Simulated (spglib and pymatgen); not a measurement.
Space group P-1 (No. 2); a = 5.338 Å, b = 8.367 Å, c = 8.441 Å, α = 87.81°, β = 86.74°, γ = 80.05°

```
atom  site  symmetry       x       y       z
----  ----  --------  ------  ------  ------
Rb      2i         1  0.7231  0.1220  0.3234
Sc      2i         1  0.2825  0.7985  0.1933
B       2i         1  0.1129  0.4362  0.2750
H       2i         1  0.4047  0.4760  0.1259
P       2i         1  0.2120  0.1950  0.0587
P       2i         1  0.1902  0.3026  0.5810
O       2i         1  0.4562  0.2579  0.0013
O       2i         1  0.4340  0.2084  0.6433
O       2i         1  0.2853  0.5395  0.2000
O       2i         1  0.0311  0.7903  0.3974
O       2i         1  0.0410  0.3301  0.1585
O       2i         1  0.0529  0.1615  0.9257
O       2i         1  0.1229  0.4685  0.6620
O       2i         1  0.2788  0.0456  0.1688
O       2i         1  0.2502  0.3348  0.4020
```

Problem. Generate every atomic position in the conventional cell.

Solution. 30 atoms, in fractional coordinates:

| atom | x | y | z |
|---|---|---|---|
| Rb | 0.2769 | 0.8780 | 0.6766 |
| Rb | 0.7231 | 0.1220 | 0.3234 |
| Sc | 0.2825 | 0.7985 | 0.1933 |
| Sc | 0.7175 | 0.2015 | 0.8067 |
| B | 0.1129 | 0.4362 | 0.2750 |
| B | 0.8871 | 0.5638 | 0.7250 |
| H | 0.4047 | 0.4760 | 0.1259 |
| H | 0.5953 | 0.5240 | 0.8741 |
| P | 0.2120 | 0.1950 | 0.0587 |
| P | 0.7880 | 0.8050 | 0.9413 |
| P | 0.1902 | 0.3026 | 0.5810 |
| P | 0.8098 | 0.6974 | 0.4190 |
| O | 0.4562 | 0.2579 | 0.0013 |
| O | 0.5438 | 0.7421 | 0.9987 |
| O | 0.4340 | 0.2083 | 0.6433 |
| O | 0.5660 | 0.7917 | 0.3567 |
| O | 0.2853 | 0.5395 | 0.2000 |
| O | 0.7147 | 0.4605 | 0.8000 |
| O | 0.0311 | 0.7903 | 0.3974 |
| O | 0.9689 | 0.2097 | 0.6026 |
| O | 0.0410 | 0.3301 | 0.1585 |
| O | 0.9590 | 0.6699 | 0.8415 |
| O | 0.0529 | 0.1615 | 0.9257 |
| O | 0.9471 | 0.8385 | 0.0743 |
| O | 0.1229 | 0.4685 | 0.6620 |
| O | 0.8771 | 0.5315 | 0.3380 |
| O | 0.2788 | 0.0456 | 0.1688 |
| O | 0.7212 | 0.9544 | 0.8312 |
| O | 0.2502 | 0.3348 | 0.4020 |
| O | 0.7498 | 0.6652 | 0.5980 |

Coordinates from mp-23809 of the Materials Project (computed, not measured). Worked out with spglib and pymatgen to 0.01 Å.
